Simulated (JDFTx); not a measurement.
An input for JDFTx (a modified build) (Pt2W(011), CANDLE, water, 0.5 M NaF; bohr, hartree) and the course of its log:

```
lattice \
  5.2397003175 -2.6198501588 0.0000000000 \
  0.0000000000 8.6965900178 0.0000000000 \
  0.0000000000 0.0000000000 43.8416460913
coords-type Lattice
ion Pt 0.4380817386 0.8761634770 -0.1022792900 0
ion Pt 0.1722037436 0.3444074870 -0.0519369430 0
ion Pt 0.6236043616 0.2472087230 0.0519369430 0
ion Pt 0.3577263666 0.7154527330 0.1022792900 0
ion W 0.7094037771 0.4188075540 -0.1481695015 0
ion W 0.8979040526 0.7958081050 0.0000000000 0
ion W 0.0864043281 0.1728086560 0.1481695015 0
ion-species pseudo/pt_pbe_v1.4.upf
ion-species pseudo/w_pbe_v1.2.upf
elec-cutoff 20 100
elec-ex-corr gga-PBE
coulomb-interaction Slab 001
coulomb-truncation-embed 0 0 0
kpoint-folding 8 8 1
elec-smearing Fermi 0.01
elec-n-bands 68
target-mu -0.119068
electronic-scf nIterations 100 energyDiffThreshold 1e-07
fluid LinearPCM
pcm-variant CANDLE
fluid-solvent H2O
fluid-cation Na+ 0.5
fluid-anion F- 0.5
fluid-minimize nIterations 400 knormThreshold 1e-12
wavefunction read f0.wfns
elec-initial-eigenvals f0.eigenvals
elec-initial-fillings read f0.fillings
fluid-initial-state f0.fluidState
dump-name f0_u0.$VAR
dump End State Ecomponents EigStats BandEigs Forces ElecDensity IonicPositions Fillings Kpoints Dtot FluidDebug BoundCharge FluidDensity
```

```
[one cycle in 5 is shown, and the last three; fluid-solver lines are left out]
	FillingsUpdate:  mu: -0.119068000  nElectrons: 112.532891
SCF: Cycle:  0   G: -543.164035859123487   dG: +6.080e+00   |Residual|: 3.512e-01   |deigs|: 1.738e-07
	FillingsUpdate:  mu: -0.119068000  nElectrons: 109.591873
SCF: Cycle:  5   G: -547.587646018858436   dG: +1.413e+00   |Residual|: 1.693e-01   |deigs|: 1.022e-02
	FillingsUpdate:  mu: -0.119068000  nElectrons: 121.157509
SCF: Cycle: 10   G: -509.222632867735854   dG: +2.571e+00   |Residual|: 8.555e-01   |deigs|: 2.722e-03
	FillingsUpdate:  mu: -0.119068000  nElectrons: 118.716682
SCF: Cycle: 15   G: -522.012732833057612   dG: -1.719e+00   |Residual|: 7.153e-01   |deigs|: 1.937e-03
	FillingsUpdate:  mu: -0.119068000  nElectrons: 111.396409
SCF: Cycle: 20   G: -544.999319782057569   dG: -3.332e+00   |Residual|: 2.799e-01   |deigs|: 8.112e-03
	FillingsUpdate:  mu: -0.119068000  nElectrons: 113.709360
SCF: Cycle: 25   G: -540.282391646972201   dG: -9.320e-01   |Residual|: 3.984e-01   |deigs|: 1.704e-03
	FillingsUpdate:  mu: -0.119068000  nElectrons: 108.432994
SCF: Cycle: 30   G: -548.460443218885075   dG: +2.615e-02   |Residual|: 1.282e-01   |deigs|: 1.894e-04
	FillingsUpdate:  mu: -0.119068000  nElectrons: 109.771672
SCF: Cycle: 35   G: -547.309404144273572   dG: +1.427e+00   |Residual|: 1.935e-01   |deigs|: 9.002e-03
	FillingsUpdate:  mu: -0.119068000  nElectrons: 104.614032
SCF: Cycle: 40   G: -548.854533562419192   dG: +2.750e-01   |Residual|: 8.772e-02   |deigs|: 3.874e-03
	FillingsUpdate:  mu: -0.119068000  nElectrons: 103.088030
SCF: Cycle: 45   G: -547.552697435691016   dG: +1.521e+00   |Residual|: 1.452e-01   |deigs|: 1.181e-02
	FillingsUpdate:  mu: -0.119068000  nElectrons: 102.921307
SCF: Cycle: 50   G: -547.277781734819428   dG: -3.793e+00   |Residual|: 1.537e-01   |deigs|: 1.325e-02
	FillingsUpdate:  mu: -0.119068000  nElectrons: 106.551362
SCF: Cycle: 55   G: -549.237366808545175   dG: -4.330e+00   |Residual|: 4.424e-02   |deigs|: 2.623e-02
	FillingsUpdate:  mu: -0.119068000  nElectrons: 105.163439
SCF: Cycle: 60   G: -548.978613310813330   dG: -1.231e+00   |Residual|: 6.891e-02   |deigs|: 2.266e-02
	FillingsUpdate:  mu: -0.119068000  nElectrons: 107.266575
SCF: Cycle: 65   G: -549.135587843720828   dG: -1.614e-01   |Residual|: 6.119e-02   |deigs|: 2.508e-03
	FillingsUpdate:  mu: -0.119068000  nElectrons: 113.966220
SCF: Cycle: 70   G: -539.306432239405240   dG: +3.697e+00   |Residual|: 4.454e-01   |deigs|: 7.549e-03
	FillingsUpdate:  mu: -0.119068000  nElectrons: 111.776712
SCF: Cycle: 75   G: -543.239770983955509   dG: -3.735e+00   |Residual|: 3.345e-01   |deigs|: 6.879e-03
	FillingsUpdate:  mu: -0.119068000  nElectrons: 109.389160
SCF: Cycle: 80   G: -547.220277291798766   dG: -3.675e+00   |Residual|: 2.018e-01   |deigs|: 1.150e-02
	FillingsUpdate:  mu: -0.119068000  nElectrons: 108.379537
SCF: Cycle: 85   G: -548.612519954056779   dG: -1.353e+00   |Residual|: 1.063e-01   |deigs|: 7.556e-03
	FillingsUpdate:  mu: -0.119068000  nElectrons: 107.007151
SCF: Cycle: 90   G: -549.217529184538989   dG: +3.446e-02   |Residual|: 6.566e-02   |deigs|: 3.255e-03
	FillingsUpdate:  mu: -0.119068000  nElectrons: 106.418328
SCF: Cycle: 95   G: -549.240548597312795   dG: +1.720e-02   |Residual|: 1.885e-02   |deigs|: 1.103e-03
	FillingsUpdate:  mu: -0.119068000  nElectrons: 107.012146
SCF: Cycle: 97   G: -549.252533463201530   dG: -1.520e-04   |Residual|: 1.447e-02   |deigs|: 2.974e-03
	FillingsUpdate:  mu: -0.119068000  nElectrons: 106.676235
SCF: Cycle: 98   G: -549.261295734091050   dG: -8.762e-03   |Residual|: 5.514e-03   |deigs|: 2.183e-03
	FillingsUpdate:  mu: -0.119068000  nElectrons: 106.747503
SCF: Cycle: 99   G: -549.262816562600733   dG: -1.521e-03   |Residual|: 1.739e-03   |deigs|: 4.802e-04
SCF: None of the convergence criteria satisfied after 100 iterations.
IonicMinimize: Iter:   0  G: -549.262816562600733  |grad|_K:  0.000e+00
IonicMinimize: Converged (|grad|_K<1.000000e-04).
```

This run gave no converged result. The electronic loop ended without meeting its threshold, so the last energy, electron count and forces aren't results.
